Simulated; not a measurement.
# Si on Zr(0001): change of the work function, part 2 of 4

Wanted: Δφ(θ) for Si/Zr(0001), starting from the fcc site.

Plane-wave DFT, PBE, built-in PAW.

So far, work function, upper face (eV): step 2 (the clean slab) 4.17.

**3. The covered slab, k-mesh 4×4×1, coverage 0.111 ML**

System of this step: Si/Zr(0001). The cell holds 37 atoms: 36 Zr and 1 Si. Cell: a = 9.690 Å, b = 9.690 Å, c = 27.965 Å, α = 90.0°, β = 90.0°, γ = 60.0°. Vacuum lies along c.

The clean slab as it ended is repeated in the plane and the adsorbate is set on one face; the cell's size fixes the coverage, and the k-mesh shrinks with it to keep the sampling density about even. Adsorbate and upper layers relax, since the dipole depends on the height.

input.yaml

```yaml
crystal:
  lattice:
    - [9.69, 0.0, 0.0]
    - [4.845, 8.3917861626, 0.0]
    - [0.0, 0.0, 27.9649879883]
  atoms:
    - { symbol: Zr, position: [0.2222222222, 0.2222222222, 0.3218309982] }
    - { symbol: Zr, position: [0.0, 0.0, 0.4138279982] }
    - { symbol: Zr, position: [0.2222222222, 0.2222222222, 0.5093854859] }
    - { symbol: Zr, position: [0.0, 0.0, 0.5966251183] }
    - { symbol: Zr, position: [0.2222222222, 0.5555555556, 0.3218309982] }
    - { symbol: Zr, position: [0.0, 0.3333333333, 0.4138279982] }
    - { symbol: Zr, position: [0.2222222222, 0.5555555556, 0.5093854859] }
    - { symbol: Zr, position: [0.0, 0.3333333333, 0.5966251183] }
    - { symbol: Zr, position: [0.2222222222, 0.8888888889, 0.3218309982] }
    - { symbol: Zr, position: [0.0, 0.6666666667, 0.4138279982] }
    - { symbol: Zr, position: [0.2222222222, 0.8888888889, 0.5093854859] }
    - { symbol: Zr, position: [0.0, 0.6666666667, 0.5966251183] }
    - { symbol: Zr, position: [0.5555555556, 0.2222222222, 0.3218309982] }
    - { symbol: Zr, position: [0.3333333333, 0.0, 0.4138279982] }
    - { symbol: Zr, position: [0.5555555556, 0.2222222222, 0.5093854859] }
    - { symbol: Zr, position: [0.3333333333, 0.0, 0.5966251183] }
    - { symbol: Zr, position: [0.5555555556, 0.5555555556, 0.3218309982] }
    - { symbol: Zr, position: [0.3333333333, 0.3333333333, 0.4138279982] }
    - { symbol: Zr, position: [0.5555555556, 0.5555555556, 0.5093854859] }
    - { symbol: Zr, position: [0.3333333333, 0.3333333333, 0.5966251183] }
    - { symbol: Zr, position: [0.5555555556, 0.8888888889, 0.3218309982] }
    - { symbol: Zr, position: [0.3333333333, 0.6666666667, 0.4138279982] }
    - { symbol: Zr, position: [0.5555555556, 0.8888888889, 0.5093854859] }
    - { symbol: Zr, position: [0.3333333333, 0.6666666667, 0.5966251183] }
    - { symbol: Zr, position: [0.8888888889, 0.2222222222, 0.3218309982] }
    - { symbol: Zr, position: [0.6666666667, 0.0, 0.4138279982] }
    - { symbol: Zr, position: [0.8888888889, 0.2222222222, 0.5093854859] }
    - { symbol: Zr, position: [0.6666666667, 0.0, 0.5966251183] }
    - { symbol: Zr, position: [0.8888888889, 0.5555555556, 0.3218309982] }
    - { symbol: Zr, position: [0.6666666667, 0.3333333333, 0.4138279982] }
    - { symbol: Zr, position: [0.8888888889, 0.5555555556, 0.5093854859] }
    - { symbol: Zr, position: [0.6666666667, 0.3333333333, 0.5966251183] }
    - { symbol: Zr, position: [0.8888888889, 0.8888888889, 0.3218309982] }
    - { symbol: Zr, position: [0.6666666667, 0.6666666667, 0.4138279982] }
    - { symbol: Zr, position: [0.8888888889, 0.8888888889, 0.5093854859] }
    - { symbol: Zr, position: [0.6666666667, 0.6666666667, 0.5966251183] }
    - { symbol: Si, position: [0.1111111111, 0.1111111111, 0.6781690018] }
kpoints:
  mp_grid: { grid: [4, 4, 1] }
hamiltonian:
  xc: pbe
scf:
  occupations: { method: fermi_dirac, width: 0.1 }
  convergence: { dr2_threshold: 1.0e-08 }
efield:
  axis: 3
  dipole_correction: true
  ramp_position: 0.97
  ramp_width: 0.06
relax:
  f_tol: 0.02
  max_steps: 60
  constraints:
    - { sites: [0, 1, 4, 5, 8, 9, 12, 13, 16, 17, 20, 21, 24, 25, 28, 29, 32, 33] }
output:
  write_potential: true
  write_density: true
  volumetric_format: npy
```

Launch:

```sh
$ dft run input.yaml --threads 4 --pin off --max-ram 16384MiB --backend cpu --events-out ev --progress --plain --runs-dir out
```

Numbers of over 12 decimals in the logs are rounded to 6 here.

The program printed:

```text
[...]
Crystal: 37 atoms, lattice volume = 2274.012 Å³
Basis set: ecut = 420 eV, 44457 PW (Γ), exchange–correlation on 144×144×384 points (8 copies of the dense FFT grid, shifted against one another)
Bands: 262, of which v1, the nominal top of the filled ones, is band 218 counted from 1 (217 counted from 0)
Symmetry: 6 space group operations
[...]
k-points: 4 of 16 (time reversal used)
[...]
SCF iter   1: F=—  HF=-151237.891259 eV  |F-HF|=—  |Δ(HF+E_count)|=         —  Δρ=4.37e-3  dr2=4.72e0  ethr=1.77e-3  p=-0.196 e·Å  D=-1.56e-2 V/Å  ΔV_dip=0.44 eV  dr2_dipole=2.95e-1  V_vac-E_F(+/−)=4.53/4.10 eV  ⟨swp⟩=10.5  Hψ=5139  notcnv=0
[...]
SCF iter  10: F=-151237.791821 eV  HF=-151237.791821 eV  |F-HF|=6.02e-9  |Δ(HF+E_count)|=   1.31e-8  Δρ=2.20e-7  dr2=3.19e-9  ethr=2.29e-12  p=-0.165 e·Å  D=-1.31e-2 V/Å  ΔV_dip=0.37 eV  dr2_dipole=3.02e-10  V_vac-E_F(+/−)=4.54/4.17 eV  ⟨swp⟩=10.8  Hψ=7238  notcnv=0
SCF 1 converged in 10 iterations: F = -151237.791821 eV  dr2 = 3.19e-9
[...]
relax step   1: F+E_penalty+E_count = -151237.79182146 eV  Δ(F+E_penalty+E_count) = +0.000e0 eV  max|allowed force component| = 1.830e0 eV/Å  Δτ_max = 0.0000 Å  (10 SCF iters, accepted)
[...]
SCF iter  10: F=-151238.184440 eV  HF=-151238.184440 eV  |F-HF|=2.74e-9  |Δ(HF+E_count)|=   6.41e-8  Δρ=1.85e-7  dr2=1.82e-9  ethr=2.29e-12  p=-0.142 e·Å  D=-1.13e-2 V/Å  ΔV_dip=0.32 eV  dr2_dipole=1.21e-10  V_vac-E_F(+/−)=4.49/4.17 eV  ⟨swp⟩=13.8  Hψ=10829  notcnv=0
SCF 2 converged in 10 iterations: F = -151238.184440 eV  dr2 = 1.82e-9
relax step   2: F+E_penalty+E_count = -151238.18444046 eV  Δ(F+E_penalty+E_count) = -3.926e-1 eV  max|allowed force component| = 9.345e-1 eV/Å  Δτ_max = 0.1948 Å  (10 SCF iters, accepted)
SCF iter   1: F=—  HF=-151238.324859 eV  |F-HF|=—  |Δ(HF+E_count)|=         —  Δρ=1.86e-3  dr2=1.04e0  ethr=1.80e-3  p=-0.142 e·Å  D=-1.13e-2 V/Å  ΔV_dip=0.32 eV  dr2_dipole=2.84e-1  V_vac-E_F(+/−)=4.50/4.18 eV  ⟨swp⟩=3.8  Hψ=1799  notcnv=0
[...]
SCF iter   9: F=-151238.277341 eV  HF=-151238.277341 eV  |F-HF|=9.69e-9  |Δ(HF+E_count)|=   9.26e-8  Δρ=2.75e-7  dr2=5.12e-9  ethr=2.29e-12  p=-0.118 e·Å  D=-9.41e-3 V/Å  ΔV_dip=0.26 eV  dr2_dipole=9.82e-11  V_vac-E_F(+/−)=4.44/4.17 eV  ⟨swp⟩=16.5  Hψ=11169  notcnv=0
SCF 3 converged in 9 iterations: F = -151238.277341 eV  dr2 = 5.12e-9
relax step   3: F+E_penalty+E_count = -151238.27734059 eV  Δ(F+E_penalty+E_count) = -9.290e-2 eV  max|allowed force component| = 2.657e-1 eV/Å  Δτ_max = 0.1949 Å  (9 SCF iters, accepted)
[...]
relax step   4: F+E_penalty+E_count = -151238.30511211 eV  Δ(F+E_penalty+E_count) = -2.777e-2 eV  max|allowed force component| = 5.783e-2 eV/Å  Δτ_max = 0.0648 Å  (9 SCF iters, accepted)
[...]
relax step   5: F+E_penalty+E_count = -151238.31019422 eV  Δ(F+E_penalty+E_count) = -5.082e-3 eV  max|allowed force component| = 2.945e-2 eV/Å  Δτ_max = 0.0213 Å  (8 SCF iters, accepted)
[...]
relax step   6: F+E_penalty+E_count = -151238.31060733 eV  Δ(F+E_penalty+E_count) = -4.131e-4 eV  max|allowed force component| = 3.807e-2 eV/Å  Δτ_max = 0.0220 Å  (9 SCF iters, accepted)
SCF iter   1: F=—  HF=-151238.312552 eV  |F-HF|=—  |Δ(HF+E_count)|=         —  Δρ=3.40e-4  dr2=2.87e-2  ethr=6.23e-5  p=-0.107 e·Å  D=-8.52e-3 V/Å  ΔV_dip=0.24 eV  dr2_dipole=2.27e-3  V_vac-E_F(+/−)=4.41/4.18 eV  ⟨swp⟩=2.0  Hψ=1467  notcnv=0
[...]
SCF iter   8: F=-151238.311436 eV  HF=-151238.311436 eV  |F-HF|=5.47e-9  |Δ(HF+E_count)|=   1.90e-8  Δρ=1.76e-7  dr2=2.01e-9  ethr=2.29e-12  p=-0.108 e·Å  D=-8.60e-3 V/Å  ΔV_dip=0.24 eV  dr2_dipole=8.55e-11  V_vac-E_F(+/−)=4.42/4.18 eV  ⟨swp⟩=10.8  Hψ=7575  notcnv=0
SCF 7 converged in 8 iterations: F = -151238.311436 eV  dr2 = 2.01e-9
[...]
relax step   7: F+E_penalty+E_count = -151238.31143630 eV  Δ(F+E_penalty+E_count) = -8.290e-4 eV  max|allowed force component| = 2.298e-3 eV/Å  Δτ_max = 0.0083 Å  (8 SCF iters, accepted)
NSCF: frozen V_eff on 4 k-points
the search or the solves at the SCF's close seem to have found levels that the self-consistency loop had missed (the run counts 1). By its estimate they hold 8.83e-7 electrons. The energies and the density leave them out; if the run goes on with those levels, later outputs use occupations computed again with them
SCF converged after 8 iterations
Free energy (F): -151238.311436 eV
[...]
Internal energy: -151236.326676 eV  (E = F + TS)
E sigma→0 (E₀):  -151237.319056 eV
Entropy (-TS):   -1.984761 eV (-53.642 meV/atom)
Fermi energy:    2.625926 eV
Dipole field:    D = -0.008598 V/Å  (p = -0.108048 e·Å, saw-weighted, corrected)
Work function:   Φ+ = 4.4167 eV   Φ− = 4.1763 eV
[...]
--- Forces (eV/Å), atoms counted from 1 ---
  atom   1  Zr    -0.01042740    -0.00602026     0.42978797
  atom   2  Zr     0.02164076     0.01249430    -0.45953163
  atom   3  Zr     0.00199036     0.00114913    -0.00080520
  atom   4  Zr     0.00094497     0.00054558    -0.00049812
  atom   5  Zr    -0.02154949     0.01244161     0.47904128
  atom   6  Zr     0.00000000    -0.02498860    -0.45953163
  atom   7  Zr     0.00050106    -0.00028929    -0.00178182
  atom   8  Zr    -0.00000000    -0.00109116    -0.00049812
  atom   9  Zr     0.00000000     0.01204053     0.42978797
  atom  10  Zr     0.05402886    -0.03119358    -0.51805419
  atom  11  Zr    -0.00000000    -0.00229827    -0.00080520
  atom  12  Zr    -0.00167192     0.00096528     0.00157395
  atom  13  Zr     0.00000000    -0.02488321     0.47904128
  atom  14  Zr    -0.02164076     0.01249430    -0.45953163
  atom  15  Zr    -0.00000000     0.00057858    -0.00178182
  atom  16  Zr    -0.00094497     0.00054558    -0.00049812
  atom  17  Zr     0.02154949     0.01244161     0.47904128
  atom  18  Zr     0.01141832     0.00659237    -0.34575876
  atom  19  Zr    -0.00050106    -0.00028929    -0.00178182
  atom  20  Zr    -0.00064753    -0.00037385    -0.00166263
  atom  21  Zr    -0.00909920     0.00525342     0.41526763
  atom  22  Zr     0.00000000    -0.01318474    -0.34575876
  atom  23  Zr    -0.00143495     0.00082847     0.00214605
  atom  24  Zr     0.00000000     0.00074771    -0.00166263
  atom  25  Zr     0.01042740    -0.00602026     0.42978797
  atom  26  Zr    -0.00000000     0.06238715    -0.51805419
  atom  27  Zr    -0.00199036     0.00114913    -0.00080520
  atom  28  Zr     0.00000000    -0.00193056     0.00157395
  atom  29  Zr     0.00000000    -0.01050685     0.41526763
  atom  30  Zr    -0.01141832     0.00659237    -0.34575876
  atom  31  Zr     0.00000000    -0.00165694     0.00214605
  atom  32  Zr     0.00064753    -0.00037385    -0.00166263
  atom  33  Zr     0.00909920     0.00525342     0.41526763
  atom  34  Zr    -0.05402886    -0.03119358    -0.51805419
  atom  35  Zr     0.00143495     0.00082847     0.00214605
  atom  36  Zr     0.00167192     0.00096528     0.00157395
  atom  37  Si    -0.00000000    -0.00000000     0.00079954
  max |Σ_I F_I| component: 2.69e-5 eV/Å
--- Band table (eV) ---
  k-point 0: bands = [... 214 lower, 2.6923, 2.6923, 2.7165, 2.7476, 2.7476, 2.7495, 2.7543, 2.7760, ... 40 higher]
  k-point 1: bands = [... 214 lower, 2.5190, 2.5587, 2.5675, 2.6095, 2.6677, 2.6808, 2.7050, 2.7815, ... 40 higher]
  k-point 2: bands = [... 214 lower, 2.5240, 2.5532, 2.5789, 2.6165, 2.6594, 2.6615, 2.6810, 2.7388, ... 40 higher]
  k-point 3: bands = [... 214 lower, 2.4921, 2.5205, 2.5313, 2.5808, 2.6259, 2.6466, 2.6668, 2.7104, ... 40 higher]
--- Relaxed structure (7 steps of the walk, 7 accepted, 0 SCFs on fresh bases) ---
  F+E_penalty+E_count = -151238.31143630 eV   max|allowed force component| = 2.298e-3 eV/Å
  atoms:
    - { symbol: Zr, position: [0.222222, 0.222222, 0.321831] }
    - { symbol: Zr, position: [1.1111101403313757e-11, 1.1111101403313758e-11, 0.4138279982] }
    - { symbol: Zr, position: [0.223580, 0.223580, 0.508959] }
    - { symbol: Zr, position: [-0.00348367, -0.00348367, 0.595815] }
    - { symbol: Zr, position: [0.222222, 0.555556, 0.321831] }
    - { symbol: Zr, position: [1.1111112030448567e-11, 0.333333, 0.4138279982] }
    - { symbol: Zr, position: [0.221443, 0.555945, 0.511387] }
    - { symbol: Zr, position: [-0.00348367, 0.340301, 0.595815] }
    - { symbol: Zr, position: [0.222222, 0.888889, 0.321831] }
    - { symbol: Zr, position: [-2.2222224060897133e-11, 0.666667, 0.4138279982] }
    - { symbol: Zr, position: [0.223580, 0.886173, 0.508959] }
    - { symbol: Zr, position: [-0.00338315, 0.668358, 0.597269] }
    - { symbol: Zr, position: [0.555556, 0.222222, 0.321831] }
    - { symbol: Zr, position: [0.333333, 1.1111101403313758e-11, 0.4138279982] }
    - { symbol: Zr, position: [0.555945, 0.221443, 0.511387] }
    - { symbol: Zr, position: [0.340301, -0.00348367, 0.595815] }
    - { symbol: Zr, position: [0.555556, 0.555556, 0.321831] }
    - { symbol: Zr, position: [0.333333, 0.333333, 0.4138279982] }
    - { symbol: Zr, position: [0.555945, 0.555945, 0.511387] }
    - { symbol: Zr, position: [0.332269, 0.332269, 0.600065] }
    - { symbol: Zr, position: [0.555556, 0.888889, 0.321831] }
    - { symbol: Zr, position: [0.333333, 0.666667, 0.4138279982] }
    - { symbol: Zr, position: [0.559620, 0.886856, 0.506979] }
    - { symbol: Zr, position: [0.332269, 0.668795, 0.600065] }
    - { symbol: Zr, position: [0.888889, 0.222222, 0.321831] }
    - { symbol: Zr, position: [0.666667, -2.2222234688031943e-11, 0.4138279982] }
    - { symbol: Zr, position: [0.886173, 0.223580, 0.508959] }
    - { symbol: Zr, position: [0.668358, -0.00338315, 0.597269] }
    - { symbol: Zr, position: [0.888889, 0.555556, 0.321831] }
    - { symbol: Zr, position: [0.666667, 0.333333, 0.4138279982] }
    - { symbol: Zr, position: [0.886856, 0.559620, 0.506979] }
    - { symbol: Zr, position: [0.668795, 0.332269, 0.600065] }
    - { symbol: Zr, position: [0.888889, 0.888889, 0.321831] }
    - { symbol: Zr, position: [0.666667, 0.666667, 0.4138279982] }
    - { symbol: Zr, position: [0.886856, 0.886856, 0.506979] }
    - { symbol: Zr, position: [0.668358, 0.668358, 0.597269] }
    - { symbol: Si, position: [0.111111, 0.111111, 0.660892] }
```

The job ended after 17 min (4 threads of Arm Neoverse V1, shared host; peak memory 9.6 GiB; 50 min of CPU time).

Relaxation path:

```
step  energy less that of the first step (eV)  largest force component (eV/Å)
   1                                   0.0000                          1.8296
   2                                  -0.3926                          0.9345
   3                                  -0.4855                          0.2657
   4                                  -0.5133                          0.0578
   5                                  -0.5184                          0.0294
   6                                  -0.5188                          0.0381
   7                                  -0.5196                          0.0023
```

The run keeps the 6 symmetry operations that it works with, so distortions that break them were not tested.

The atoms that moved most (Å):

```
atom      dx      dy      dz  length
Si37   0.000   0.000  -0.483   0.483
Zr32   0.015  -0.009   0.096   0.098
Zr24   0.000   0.018   0.096   0.098
Zr20  -0.015  -0.009   0.096   0.098
Zr23   0.030  -0.017  -0.067   0.075
Zr31   0.000   0.034  -0.067   0.075
Zr35  -0.030  -0.017  -0.067   0.075
Zr16   0.051  -0.029  -0.023   0.063
```

The relaxed structure:

```xyz
37
Lattice="9.6900 0.0000 0.0000 4.8450 8.3918 0.0000 0.0000 0.0000 27.9650" Properties=species:S:1:pos:R:3
Zr    3.2300    1.8648    9.0000
Zr    0.0000    0.0000   11.5727
Zr    3.2497    1.8762   14.2330
Zr   -0.0506   -0.0292   16.6620
Zr    4.8450    4.6621    9.0000
Zr    1.6150    2.7973   11.5727
Zr    4.8393    4.6654   14.3009
Zr    1.6150    2.8557   16.6620
Zr    6.4600    7.4594    9.0000
Zr    3.2300    5.5945   11.5727
Zr    6.4600    7.4366   14.2330
Zr    3.2054    5.6087   16.7026
Zr    6.4600    1.8648    9.0000
Zr    3.2300    0.0000   11.5727
Zr    6.4600    1.8583   14.3009
Zr    3.2806   -0.0292   16.6620
Zr    8.0750    4.6621    9.0000
Zr    4.8450    2.7973   11.5727
Zr    8.0807    4.6654   14.3009
Zr    4.8295    2.7883   16.7808
Zr    9.6900    7.4594    9.0000
Zr    6.4600    5.5945   11.5727
Zr    9.7195    7.4423   14.1777
Zr    6.4600    5.6124   16.7808
Zr    9.6900    1.8648    9.0000
Zr    6.4600    0.0000   11.5727
Zr    9.6703    1.8762   14.2330
Zr    6.4600   -0.0284   16.7026
Zr   11.3050    4.6621    9.0000
Zr    8.0750    2.7973   11.5727
Zr   11.3050    4.6962   14.1777
Zr    8.0905    2.7883   16.7808
Zr   12.9200    7.4594    9.0000
Zr    9.6900    5.5945   11.5727
Zr   12.8905    7.4423   14.1777
Zr    9.7146    5.6087   16.7026
Si    1.6150    0.9324   18.4818
```

This step gave:

| Property | Result |
| --- | --- |
| energy at zero smearing | -151237.3191 eV |
| work function, upper face | 4.417 eV |
| work function, lower face | 4.176 eV |
| dipole along the normal | -0.1080 e·Å |
| step between the vacuum levels | 0.2404 eV |

Running mean over 2.573 Å of the planar mean; the ramp of the sawtooth is left out. Table of electron's electrostatic potential energy less the Fermi level by z:

```
z (Å)  electron's electrostatic potential energy less the Fermi level (eV)
    4                                                                 4.17
    5                                                                 4.15
    6                                                                 3.91
    7                                                                 2.14
    8                                                                -5.14
    9                                                                -8.44
   10                                                                -8.32
   11                                                                -8.29
   12                                                                -8.17
   13                                                                -7.66
   14                                                                -8.24
   15                                                                -8.80
   16                                                                -8.82
   17                                                                -8.37
   18                                                                -3.41
   19                                                                 2.41
   20                                                                 3.94
   21                                                                 4.37
   22                                                                 4.41
   23                                                                 4.42
   24                                                                 4.42
```

The relaxation took 7 steps and lowered the energy by 0.52 eV; the largest force on the free atoms ends at 0.0023 eV/Å.

The covered face has 4.42 eV, +0.25 eV against the clean one; the bare back face has moved by -0.00 eV, a measure of how thin the slab is.

(Part 2 of 4 ends here.)

[Logs are printed without paths, hosts, clocks, repeated set-up lines and the standing remarks that a program may print on its own settings, such as how far it seeks lower states.]

[Hosts, paths, dates, database ids (printed as entryN), source tags and the programs' standing remarks are cut or masked in the printed files.]

[Maps of the electrostatic potential energy from the program leave out the sawtooth potential of an applied field or a dipole correction, so their vacuum need not be flat; planar profiles and work functions include it.]
